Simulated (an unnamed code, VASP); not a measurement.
# TaSF3 in two plane-wave programs

Wanted: the spread between two codes on one cell, functional and k mesh. Of the first pair: The structure shown is the start of the unnamed-code relaxation below; VASP solves that cell, so the two are compared at the walk's first step.

Main program and level: unnamed code; plane waves, with VASP 6.6.1 beside it; PBE.

### 1. The structure

The cell holds 5 atoms: 1 Ta, 1 S and 3 F. Cell: a = 4.459 Å, b = 6.130 Å, c = 32.072 Å, α = 90.0°, β = 90.0°, γ = 43.3°. Vacuum lies along c. The height across the vacuum is the one that the program set for its solve, not the one typed.

### 2. The unnamed code: relaxation, PBE

The unnamed code runs on its default PAW (the set named soft_2) files.

The two programs are compared at the cell with which this relaxation starts, whose forces are those of its first step.

Input file input.yaml:

```yaml
crystal:
  lattice:
    - [4.45900539, 0.0, 0.0]
    - [4.45900539, 4.20717133, 0.0]
    - [0.0, 0.0, 19.80747082]
  atoms:
    - { symbol: Ta, position: [0.0, 0.0, 0.5] }
    - { symbol: S, position: [0.5, 0.5, 0.5] }
    - { symbol: F, position: [0.0, 0.0, 0.60440076] }
    - { symbol: F, position: [0.5, 0.0, 0.5] }
    - { symbol: F, position: [0.0, 0.0, 0.39559924] }
  periodic: [true, true, false]
kpoints:
  mp_grid: { grid: [9, 9, 1] }
scf:
  occupations: { method: fermi_dirac, width: 0.05 }
hamiltonian:
  xc: pbe
  pseudopotentials: { kind: paw }
output:
  forces: true
  stress: true
relax:
  f_tol: 0.02
  max_steps: 50
  cell: {}
```

Launch:

```sh
> dft run input.yaml --threads 4 --pin off --max-ram 8192MiB --backend cpu --events-out ev --progress --plain --runs-dir out
```

Numbers of over 12 decimals in the logs are rounded to 6 here.

Output:

```text
Warning: crystal.periodic: the lattice vector that does not repeat stood 0.000° off the slab's normal, 19.807 Å along it as the deck builds it. The run solves the slab on a vector along the normal, 32.072 Å long, with every atom where it was (on the deck's vector they left 15.67 Å outside them, and the widest stretch free of ions among them is 2.07 Å). A fractional position that the run reports is one of the run's ce [...]
crystal.periodic: the lattice vector that does not repeat stood 0.000° off the slab's normal, 19.807 Å along it as the deck builds it. The run solves the slab on a vector along the normal, 32.072 Å long, with every atom where it was (on the deck's vector they left 15.67 Å outside them, and the widest stretch free of ions among them is 2.07 Å). A fractional position that the run reports is one of the run's cell, which [...]
Engine: dft, x86_64-unknown-linux-gnu
Pseudopotentials: kind: paw
Pseudopotential: Ta, paw, valence charge 13, recommended cutoff 420 eV (normal), Ta.paw
Pseudopotential: S, paw, valence charge 6, recommended cutoff 420 eV (normal), S.paw
Pseudopotential: F, paw, valence charge 7, recommended cutoff 420 eV (normal), F.paw
Functional definition: PBE
  parameter kappa = 0.804
  parameter beta = 0.066725
  exchange = pbe_x(kappa = kappa, mu = beta*pi^2/3)
  correlation = pbe_c(beta = beta)
Crystal: 5 atoms, lattice volume = 601.658 Å³
Basis set: ecut = 420 eV, 11727 PW (Γ), exchange–correlation on 60×90×432 points (8 copies of the dense FFT grid, shifted against one another)
Bands: 25, of which v1, the nominal top of the filled ones, is band 20 counted from 1 (19 counted from 0)
Symmetry: 8 space group operations
Space group: Pmmm (ITA 47), of the structure as read, at distance tolerance 8.4e-5 Å
k-points: 25 of 81
Non-local potential: Ta, projectors of the file, l = 0: 3, l = 1: 2, l = 2: 2, l = 3: 1
Non-local potential: S, projectors of the file, l = 0: 2, l = 1: 2, l = 2: 2
Non-local potential: F, projectors of the file, l = 0: 2, l = 1: 2, l = 2: 1
PAW form: soft (Blöchl's): semilocal exchange-correlation on the pseudo side does not see the compensation charge
PAW one-centre angular grid: Ta, 590 points (default); XC on 64 Gauss nodes
PAW one-centre angular grid: S, 110 points (default); XC on 64 Gauss nodes
PAW one-centre angular grid: F, 110 points (default); XC on 64 Gauss nodes
Initial density: superposition of atomic densities (neutral atoms: chi_scale 0, normalization atom), corrected by the library's trained network
Initial wavefunctions: pseudopotential atomic-orbital guess
Functional: x = pbe(κ = 0.804, μ = 0.219515), c = pbe(β = 0.066725)
[...]
relax step   7: F+E_penalty+E_count = -13262.98560872 eV  Δ(F+E_penalty+E_count) = -8.300e-2 eV  max|allowed force component| = 1.237e-2 eV/Å  Δτ_max = 0.0000 Å  P = +0.725 N/m  Ω = 619.467 Å³  fix = [c, alpha, beta]  reactions: c +0.000 N/m  stress off target by 1.42e0 N/m on what of the cell is left free  SCF on the basis re-selected at this cell (its energy is not comparable with the rows above)  (9 SCF iters)
[...]
relax step   8: F+E_penalty+E_count = -13262.99150848 eV  Δ(F+E_penalty+E_count) = -5.900e-3 eV  max|allowed force component| = 2.562e-3 eV/Å  Δτ_max = 0.0008 Å  P = +0.104 N/m  Ω = 624.351 Å³  energy of the carried Pulay correction = -2.048e-3 eV  fix = [c, alpha, beta]  reactions: c +0.000 N/m  (6 SCF iters, dr2 threshold 5.00e-7 eV, accepted)
[...]
relax step   9: F+E_penalty+E_count = -13262.99129298 eV  Δ(F+E_penalty+E_count) = +2.155e-4 eV  max|allowed force component| = 7.116e-4 eV/Å  Δτ_max = 0.0003 Å  P = +0.001 N/m  Ω = 625.223 Å³  energy of the carried Pulay correction = -2.425e-3 eV  fix = [c, alpha, beta]  reactions: c +0.000 N/m  (5 SCF iters, dr2 threshold 4.71e-8 eV, accepted)
[...]
relax step  10: F+E_penalty+E_count = -13262.99396837 eV  Δ(F+E_penalty+E_count) = -2.675e-3 eV  max|allowed force component| = 3.477e-4 eV/Å  Δτ_max = 0.0000 Å  P = +0.015 N/m  Ω = 625.223 Å³  fix = [c, alpha, beta]  reactions: c +0.000 N/m  stress off target by 3.48e-2 N/m on what of the cell is left free  SCF on the basis re-selected at this cell (its energy is not comparable with the rows above)  (8 SCF iters)
basis re-selected at this cell: Δ(F+E_penalty+E_count) = -2.675e-3 eV, ΔP = +0.014 N/m vs the last step (what re-selecting the basis moved, of the pressure what is left beyond the Pulay correction that the steps carried, after the strain that the cell walked since its last selection, with what the two solves' SCF thresholds leave and, on support functions, any second-order correction that the steps lacked; it is no m [...]
SCF converged after 8 iterations
Free energy (F): -13262.993968 eV
Harris-Foulkes:  -13262.993968 eV  (|F-HF|=3.49e-9)
Internal energy: -13262.993818 eV  (E = F + TS)
E sigma→0 (E₀):  -13262.993893 eV
Entropy (-TS):   -0.000151 eV (-0.030 meV/atom)
Fermi energy:    -7.460278 eV
--- Per-component energies (eV) ---
  E_band       = -917.886281
  E_kinetic    = 1083.681369
  E_local      = -53271.137460  (includes V_loc(G=0)·N_el)
  E_nonlocal   = 261.827744
  E_hartree    = 25957.878435
  E_xc         = -551.196163
  E_vxc        = -593.110639  (∫ρ·V_xc dr)
  E_paw        = -9597.617275  (= ΣΔE_a)
  E_vpaw       = -314.910595  (= ΣTr[D̂ρ^β])
  E_aug_tail   = 0.006377  (compensation charges beyond the density's cutoff)
  E_ewald      = 22853.563157
  E_smearing   = -0.000151  (= −TS)
  E_closure    = -0.000000  (closes the sum)
  Σ components = -13262.993968   (vs F -13262.993968, Δ=0.00e0)
--- Forces (eV/Å), atoms counted from 1 ---
  atom   1  Ta     0.00000000     0.00000000     0.00000000
  atom   2  S     -0.00000000     0.00000000     0.00000000
  atom   3  F      0.00000000    -0.00000000    -0.00034772
  atom   4  F      0.00000000    -0.00000000     0.00000000
  atom   5  F      0.00000000     0.00000000     0.00034772
  max |Σ_I F_I| component: 6.31e-29 eV/Å
--- 2D stress c σ (N/m, compression-positive) ---
       -0.004974      -0.000000       0.000000
       -0.000000       0.034764      -0.000000
        0.000000      -0.000000       0.000000
  P = ½ c Tr σ = 0.0149 N/m
--- Relaxed structure (8 steps of the walk, 8 accepted, 2 SCFs on fresh bases) ---
  F+E_penalty+E_count = -13262.99396837 eV   max|allowed force component| = 3.477e-4 eV/Å   (the final SCF, on the basis selected at the relaxed cell)
  cell:  # Å, volume = 625.2233 Å³
    - [4.088649, 0, 0]
    - [4.088649, 4.767974, 0]
    - [0, 0, 32.071660]
  atoms:
    - { symbol: Ta, position: [0, 0, 0.308800] }
    - { symbol: S, position: [0.500000, 0.500000, 0.308800] }
    - { symbol: F, position: [0, 0, 0.367614] }
    - { symbol: F, position: [0.500000, 0, 0.308800] }
    - { symbol: F, position: [0, 0, 0.249986] }
```

Wall time 42 s (4 threads of Intel Xeon 6975P-C (Granite Rapids), shared host); peak memory 1 GiB.

Reading the cycles: dr2 is the Hartree energy of the density residual (eV), the measure of convergence; HF is the Harris–Foulkes estimate of the energy, which meets the free energy F at convergence.

### 3. VASP: single point, PBE, start cell, pair 1

The same cell, functional, mesh and smearing now go to VASP, with its own data sets.

Lines of VASP's logs that name or quote its potential files are left out.

Input file INCAR:

```
SYSTEM = TaSF3
PREC = Accurate
ENCUT = 520
EDIFF = 1E-06
NELM = 120
ISMEAR = -1
SIGMA = 0.05
LREAL = .FALSE.
ALGO = Normal
GGA = PE
NBANDS = 25
LASPH = .TRUE.
LORBIT = 11
LWAVE = .FALSE.
LCHARG = .FALSE.
ISIF = 2
LDIPOL = .TRUE.
IDIPOL = 3
DIPOL = 0.5 0.5 0.309
LVHAR = .TRUE.
GGA_COMPAT = .FALSE.
EFERMI = MIDGAP
NELMDL = -8
KPAR = 2
```

Input file POSCAR:

```
TaSF3
1.0
    4.4590050000      0.0000000000      0.0000000000
    4.4590050000      4.2071710000      0.0000000000
    0.0000000000      0.0000000000     32.0716600000
Ta S F
1 1 3
Direct
    0.0000000000      0.0000000000      0.3088001993
    0.4999998812      0.5000001188      0.3088001993
    0.0000000000      0.0000000000      0.3732781527
    0.5000001121      0.0000000000      0.3088001993
    0.0000000000      0.0000000000      0.2443222459
```

Input file KPOINTS:

```
Automatic mesh
0
Gamma
9 9 1
0 0 0
```

The projector-augmented-wave data sets are Ta_pv, S and F (PBE family, release 64).

Launch:

```sh
> mpirun -np 2 vasp_std
```

Output:

```text
[banner, memory and clock lines left out]
running    2 mpi-ranks, on    1 nodes
 distrk:  each k-point on    1 cores,    2 groups
 distr:  one band on    1 cores,    1 groups

 POSCAR found type information on POSCAR TaS F
 POSCAR found :  3 types and       5 ions
 LDA part: xc-table for (Slater+PW92), standard interpolation
 POSCAR, INCAR and KPOINTS ok, starting setup
 FFT: planning ... GRIDC
 FFT: planning ... GRID_SOFT
 FFT: planning ... GRID
 WAVECAR not read
 entering main loop
       N       E                     dE             d eps       ncg     rms          rms(c)
DAV:   1     0.364867498417E+03    0.36487E+03   -0.14886E+04  1554   0.107E+03
DAV:   2     0.367616046288E+02   -0.32811E+03   -0.31775E+03  2007   0.236E+02
DAV:   3    -0.347889838574E+02   -0.71551E+02   -0.71303E+02  1393   0.126E+02
DAV:   4    -0.366509479692E+02   -0.18620E+01   -0.18470E+01  1666   0.231E+01
DAV:   5    -0.366773707954E+02   -0.26423E-01   -0.26376E-01  1595   0.269E+00
DAV:   6    -0.366780419862E+02   -0.67119E-03   -0.67014E-03  1642   0.429E-01
DAV:   7    -0.366780676134E+02   -0.25627E-04   -0.25609E-04  1664   0.790E-02
DAV:   8    -0.366780686441E+02   -0.10307E-05   -0.10299E-05  1635   0.164E-02    0.254E+01
DAV:   9    -0.309612441979E+02    0.57168E+01   -0.23371E+01  1526   0.353E+01    0.111E+01
DAV:  10    -0.307515735284E+02    0.20967E+00   -0.21795E+00  1675   0.103E+01    0.666E+00
DAV:  11    -0.306513798501E+02    0.10019E+00   -0.32976E-01  1649   0.517E+00    0.121E+00
DAV:  12    -0.306389135999E+02    0.12466E-01   -0.92487E-02  1549   0.246E+00    0.620E-01
DAV:  13    -0.306373911947E+02    0.15224E-02   -0.69708E-03  1571   0.673E-01    0.240E-01
DAV:  14    -0.306380451670E+02   -0.65397E-03   -0.19045E-03  1509   0.311E-01    0.836E-02
[...]
DAV:  19    -0.306390842433E+02   -0.68488E-04   -0.23821E-05  1614   0.221E-02    0.736E-03
DAV:  20    -0.306392191543E+02   -0.13491E-03   -0.76778E-06  1272   0.148E-02    0.473E-03
DAV:  21    -0.306392638383E+02   -0.44684E-04   -0.74815E-07  1153   0.519E-03    0.408E-03
DAV:  22    -0.306392947451E+02   -0.30907E-04   -0.15387E-06  1212   0.682E-03    0.193E-03
DAV:  23    -0.306393141663E+02   -0.19421E-04   -0.58502E-07  1105   0.386E-03    0.641E-04
DAV:  24    -0.306393175535E+02   -0.33872E-05   -0.61480E-08  1177   0.114E-03    0.373E-04
DAV:  25    -0.306393226421E+02   -0.50886E-05   -0.93222E-08  1082   0.910E-04    0.211E-04
DAV:  26    -0.306393236355E+02   -0.99337E-06   -0.20760E-08  1151   0.513E-04
   1 F= -.30639324E+02 E0= -.30639012E+02  d E =-.623660E-03
```

Hardware: 2 MPI ranks of Intel Xeon 6975P-C (Granite Rapids), shared host.

[end of part 1 of 2]

[Lines on the potential files, build, host, timing and source positions are cut from VASP's logs without a mark.]

[Logs are printed without paths, hosts, clocks, repeated set-up lines and the standing remarks that a program may print on its own settings, such as how far it seeks lower states.]

[Hosts, paths, dates, database ids (printed as entryN), source tags and the programs' standing remarks are cut or masked in the printed files.]

[VASP runs that did not converge can be left out without a line of their own.]
